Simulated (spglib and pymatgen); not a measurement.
An unreduced description of a crystal follows.

```
CELL_PARAMETERS angstrom
     -0.90616    -4.27357    -5.01313
     -2.78004    -0.70122     2.58838
     -9.46574     1.20467    -6.95814
ATOMIC_POSITIONS crystal
  Br 0.62563 0.84148 0.42317
  Br 0.23333 0.71452 0.28479
  Mn 0.42948 0.27800 0.35398
  Mn 0.92948 0.77800 0.85398
  S  0.02288 0.94592 0.61154
  S  0.83608 0.61008 0.09642
  S  0.25586 0.46643 0.80350
  S  0.60310 0.08957 0.90446
  Sb 0.69933 0.25821 0.66341
  Sb 0.15963 0.29779 0.04455
```

Question: Reduce this cell to its standard setting and name the space group.

Answer: Monoclinic, point group 2/m, Pearson symbol mS20; the primitive cell holds 10 atoms. Sites, in one of the equivalent choices of origin:

Space group C2/m (No. 12); a = 12.7257 Å, b = 3.8626 Å, c = 9.5990 Å, α = γ = 90.00°, β = 91.46°

```
atom  site  symmetry       x       y       z
----  ----  --------  ------  ------  ------
Mn      2a       2/m  0.0000  0.0000  0.0000
Mn      2c       2/m  0.5000  0.5000  0.5000
Sb      4i         m  0.2896  0.0000  0.1906
S       4i         m  0.1380  0.5000  0.0505
S       4i         m  0.0745  0.0000  0.7576
Br      4i         m  0.3673  0.0000  0.5692
```

Structure: Materials Project mp-554061, relaxed with DFT. Worked out with spglib and pymatgen to 0.01 Å.
